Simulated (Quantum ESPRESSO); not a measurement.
## Quantum ESPRESSO run on ZrCu5 (P1, 6 atoms in the cell): self-consistent single point

Method of the run: LDA (PZ), PSlibrary PAW (LDA) pseudopotentials (plane waves; Quantum ESPRESSO).

This input was run:

```fortran
&control
 calculation = 'scf',
 prefix = 'run',
 outdir = './out',
 pseudo_dir = './',
 tprnfor = .true.,
 tstress = .true.,
/
&system
 ibrav = 0,
 nat = 6,
 ntyp = 2,
 ecutwfc = 55,
 ecutrho = 330,
 occupations = 'smearing',
 smearing = 'gaussian',
 degauss = 0.0036749,
/
&electrons
 conv_thr = 1.0d-9,
/
ATOMIC_SPECIES
Zr    91.2240  Zr.pz-spn-kjpaw_psl.1.0.0.UPF
Cu    63.5460  Cu.pz-dn-kjpaw_psl.1.0.0.UPF
CELL_PARAMETERS angstrom
   0.0000000000     3.4115450000     3.4115450000
   3.4115450000     0.0000000000     3.4115450000
   3.4115450000     3.4115450000     0.0000000000
ATOMIC_POSITIONS angstrom
Zr   -0.0511015326    0.0285682778    0.0548815244
Cu    5.1138309010    5.0893155386    5.0875756507
Cu    4.3505932305    2.4465894968    4.2519108798
Cu    2.5733625089    2.6488599998    2.6070822197
Cu    2.6390279271    4.2220905650    4.2340241494
Cu    4.1377810534    4.3280736220    2.5280196644
K_POINTS automatic
4 4 4  0 0 0
```

Output (repeated stretches shortened):

```
     file Zr.pz-spn-kjpaw_psl.1.0.0.UPF: wavefunction(s)  4S 4P renormalized
     file Cu.pz-dn-kjpaw_psl.1.0.0.UPF: wavefunction(s)  4S 3D renormalized
     G-vector sticks info
     --------------------
     sticks:   dense  smooth     PW     G-vecs:    dense   smooth      PW
     Sum        1891    1261    361                54313    29603    4573

     bravais-lattice index     =            0
     lattice parameter (alat)  =       9.1173  a.u.
     unit-cell volume          =     535.8953 (a.u.)^3
     number of atoms/cell      =            6
     number of atomic types    =            2
     number of electrons       =        67.00
     number of Kohn-Sham states=           41
     kinetic-energy cutoff     =      55.0000  Ry
     charge density cutoff     =     330.0000  Ry
     scf convergence threshold =      1.0E-09
     mixing beta               =       0.7000
     number of iterations used =            8  plain     mixing
     Exchange-correlation= SLA  PZ   NOGX NOGC
                           (   1   1   0   0   0   0   0)

     crystal axes: (cart. coord. in units of alat)
               a(1) = (   0.000000   0.707107   0.707107 )
               a(2) = (   0.707107   0.000000   0.707107 )
               a(3) = (   0.707107   0.707107   0.000000 )

     reciprocal axes: (cart. coord. in units 2 pi/alat)
               b(1) = ( -0.707107  0.707107  0.707107 )
               b(2) = (  0.707107 -0.707107  0.707107 )
               b(3) = (  0.707107  0.707107 -0.707107 )

     ./Zr.pz-spn-kjpaw_psl.1.0.0.UPF
     Pseudo is Projector augmented-wave + core cor, Zval = 12.0
     Shape of augmentation charge: PSQ
     Using radial grid of 1225 points,  6 beta functions with:
     Q(r) pseudized with 0 coefficients

     ./Cu.pz-dn-kjpaw_psl.1.0.0.UPF
     Pseudo is Projector augmented-wave + core cor, Zval = 11.0
     Shape of augmentation charge: PSQ
     Using radial grid of 1199 points,  6 beta functions with:
     Q(r) pseudized with 0 coefficients

     atomic species   valence    mass     pseudopotential
     Zr               12.00    91.22400     Zr( 1.00)
     Cu               11.00    63.54600     Cu( 1.00)

     No symmetry found

   Cartesian axes

     site n.     atom                  positions (alat units)
         1        Zr     tau(   1) = (  -0.0105918   0.0059213   0.0113752  )
         2        Cu     tau(   2) = (   1.0599375   1.0548562   1.0544956  )
         3        Cu     tau(   3) = (   0.9017422   0.5071016   0.8812884  )
         4        Cu     tau(   4) = (   0.5333777   0.5490260   0.5403668  )
         5        Cu     tau(   5) = (   0.5469881   0.8751076   0.8775810  )
         6        Cu     tau(   6) = (   0.8576328   0.8970746   0.5239796  )

     number of k points=    36  Gaussian smearing, width (Ry)=  0.0037
                       cart. coord. in units 2pi/alat
        k(    1) = (   0.0000000   0.0000000   0.0000000), wk =   0.0312500
        k(    2) = (   0.1767767   0.1767767  -0.1767767), wk =   0.0625000
        k(    3) = (  -0.3535534  -0.3535534   0.3535534), wk =   0.0312500
   [... 33 lines left out ...]

     Dense  grid:    54313 G-vectors     FFT dimensions: (  54,  54,  54)

     Smooth grid:    29603 G-vectors     FFT dimensions: (  45,  45,  45)

     Initial potential from superposition of free atoms

     starting charge      66.9974, renormalised to      67.0000

     Self-consistent Calculation

     iteration #  1     ecut=    55.00 Ry     beta= 0.70
     Davidson diagonalization with overlap
     ethr =  1.00E-02,  avg # of iterations =  2.0

     Threshold (ethr) on eigenvalues was too large:
     Diagonalizing with lowered threshold

     Davidson diagonalization with overlap
     ethr =  7.62E-04,  avg # of iterations =  1.7

     total energy              =   -1338.84826244 Ry
     estimated scf accuracy    <       0.61200754 Ry

     iteration #  2     ecut=    55.00 Ry     beta= 0.70
     Davidson diagonalization with overlap
     ethr =  9.13E-04,  avg # of iterations =  2.2

     total energy              =   -1338.82640536 Ry
     estimated scf accuracy    <       2.94951164 Ry

     iteration #  3     ecut=    55.00 Ry     beta= 0.70
     Davidson diagonalization with overlap
     ethr =  9.13E-04,  avg # of iterations =  2.1

     total energy              =   -1339.21555739 Ry
     estimated scf accuracy    <       0.03108032 Ry

   [... 9 blocks of this kind left out ...]

     iteration # 13     ecut=    55.00 Ry     beta= 0.70
     Davidson diagonalization with overlap
     ethr =  7.01E-12,  avg # of iterations =  3.8

     total energy              =   -1339.22707848 Ry
     estimated scf accuracy    <       0.00000002 Ry

     iteration # 14     ecut=    55.00 Ry     beta= 0.70
     Davidson diagonalization with overlap
     ethr =  7.01E-12,  avg # of iterations =  2.0

     End of self-consistent calculation

          k = 0.0000 0.0000 0.0000 (  3695 PWs)   bands (ev):

   -35.6513 -13.7477 -13.7411 -13.7326   4.4214   7.9283   8.4208   8.4588
     8.5311   9.1500   9.1946   9.2173   9.2821   9.3159  10.1267  10.1447
    10.3172  10.3272  10.3970  10.6921  10.7523  10.7659  10.8057  10.8158
    10.8346  10.9561  11.0567  11.6485  11.7035  11.7705  12.2294  12.3463
    12.5665  13.2321  13.6978  13.7611  16.8359  17.0231  17.1738  17.3066
    20.6009

          k = 0.1768 0.1768-0.1768 (  3693 PWs)   bands (ev):

   -35.6509 -13.7534 -13.7445 -13.7336   5.0826   7.9876   8.4672   8.5688
     8.6261   8.9267   9.2185   9.2502   9.3659   9.4719  10.0063  10.0554
    10.1069  10.2323  10.2854  10.4768  10.5368  10.6347  10.7583  10.8120
    10.8530  11.0080  11.1012  11.1471  11.2436  11.3418  11.7427  12.4646
    12.7518  13.3715  14.0248  14.2042  16.1363  16.8689  16.9945  17.9396
    19.6389

   [... 34 blocks of this kind left out ...]

     the Fermi energy is    13.3281 ev

!    total energy              =   -1339.22707848 Ry
     estimated scf accuracy    <          1.3E-10 Ry
     smearing contrib. (-TS)   =      -0.00036905 Ry
     internal energy E=F+TS    =   -1339.22670943 Ry

     The total energy is F=E-TS. E is the sum of the following terms:
     one-electron contribution =    -169.22367447 Ry
     hartree contribution      =     174.23086567 Ry
     xc contribution           =    -237.10821880 Ry
     ewald contribution        =    -478.05165063 Ry
     one-center paw contrib.   =    -629.07403121 Ry

     convergence has been achieved in  14 iterations

     Forces acting on atoms (cartesian axes, Ry/au):

     atom    1 type  1   force =     0.00484695   -0.00247745   -0.02264027
     atom    2 type  2   force =    -0.00405413    0.00530212    0.00313387
     atom    3 type  2   force =    -0.02065256    0.04376584   -0.02264507
     atom    4 type  2   force =    -0.01709161   -0.04942444   -0.01783258
     atom    5 type  2   force =    -0.01259216    0.01079243    0.05052369
     atom    6 type  2   force =     0.04954352   -0.00795850    0.00946037

     Total force =     0.109267     Total SCF correction =     0.000033

          total   stress  (Ry/bohr**3)                   (kbar)     P=      -60.03
  -0.00050950   0.00011716  -0.00008068          -74.95       17.23      -11.87
   0.00011716  -0.00036708   0.00002432           17.23      -54.00        3.58
  -0.00008068   0.00002432  -0.00034755          -11.87        3.58      -51.13

   JOB DONE.
```

The run converged in 14 iterations.

The starting cell comes from a database of computed structures (which also holds hypothetical and non-ambient phases and stackings), without a prior relaxation at this level. Its atoms were displaced at random from the sites of space group no. 216. Spin polarisation is off. With a pressure of about -6 GPa the cell is away from its equilibrium volume at this level. Forces in this geometry exceed 1 eV/Å.

Cost on one core of a shared machine: roughly 2 min.
